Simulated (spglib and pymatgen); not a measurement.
## SmGa$_{4}$Ni in Cmcm

Space group Cmcm (No. 63); a = 4.1825 Å, b = 15.4301 Å, c = 6.5371 Å, α = 90.00°, β = 90.00°, γ = 90.00°

| atom | site | symmetry | x | y | z |
|---|---|---|---|---|---|
| Sm | 4c | m2m | 0.0000 | 0.1175 | 0.2500 |
| Ga | 4b | 2/m.. | 0.0000 | 0.5000 | 0.0000 |
| Ga | 4c | m2m | 0.0000 | 0.0726 | 0.7500 |
| Ga | 8f | m.. | 0.0000 | 0.3138 | 0.0521 |
| Ni | 4c | m2m | 0.0000 | 0.2240 | 0.7500 |

Q: Generate every atomic position in the conventional cell.

A: 24 atoms, in fractional coordinates:

```json
[
 {"atom": "Sm", "x": "0.0000", "y": "0.1175", "z": "0.2500"},
 {"atom": "Sm", "x": "0.0000", "y": "0.8825", "z": "0.7500"},
 {"atom": "Sm", "x": "0.5000", "y": "0.3825", "z": "0.7500"},
 {"atom": "Sm", "x": "0.5000", "y": "0.6175", "z": "0.2500"},
 {"atom": "Ga", "x": "0.0000", "y": "0.5000", "z": "0.0000"},
 {"atom": "Ga", "x": "0.0000", "y": "0.5000", "z": "0.5000"},
 {"atom": "Ga", "x": "0.5000", "y": "0.0000", "z": "0.0000"},
 {"atom": "Ga", "x": "0.5000", "y": "0.0000", "z": "0.5000"},
 {"atom": "Ga", "x": "0.0000", "y": "0.0726", "z": "0.7500"},
 {"atom": "Ga", "x": "0.0000", "y": "0.9274", "z": "0.2500"},
 {"atom": "Ga", "x": "0.5000", "y": "0.4274", "z": "0.2500"},
 {"atom": "Ga", "x": "0.5000", "y": "0.5726", "z": "0.7500"},
 {"atom": "Ga", "x": "0.0000", "y": "0.3138", "z": "0.0521"},
 {"atom": "Ga", "x": "0.0000", "y": "0.3138", "z": "0.4479"},
 {"atom": "Ga", "x": "0.0000", "y": "0.6862", "z": "0.5521"},
 {"atom": "Ga", "x": "0.0000", "y": "0.6862", "z": "0.9479"},
 {"atom": "Ga", "x": "0.5000", "y": "0.1862", "z": "0.5521"},
 {"atom": "Ga", "x": "0.5000", "y": "0.1862", "z": "0.9479"},
 {"atom": "Ga", "x": "0.5000", "y": "0.8138", "z": "0.0521"},
 {"atom": "Ga", "x": "0.5000", "y": "0.8138", "z": "0.4479"},
 {"atom": "Ni", "x": "0.0000", "y": "0.2240", "z": "0.7500"},
 {"atom": "Ni", "x": "0.0000", "y": "0.7760", "z": "0.2500"},
 {"atom": "Ni", "x": "0.5000", "y": "0.2760", "z": "0.2500"},
 {"atom": "Ni", "x": "0.5000", "y": "0.7240", "z": "0.7500"}
]
```

Coordinates from mp-1102499 of the Materials Project (computed, not measured). (spglib and pymatgen; tolerance 0.01 Å.)
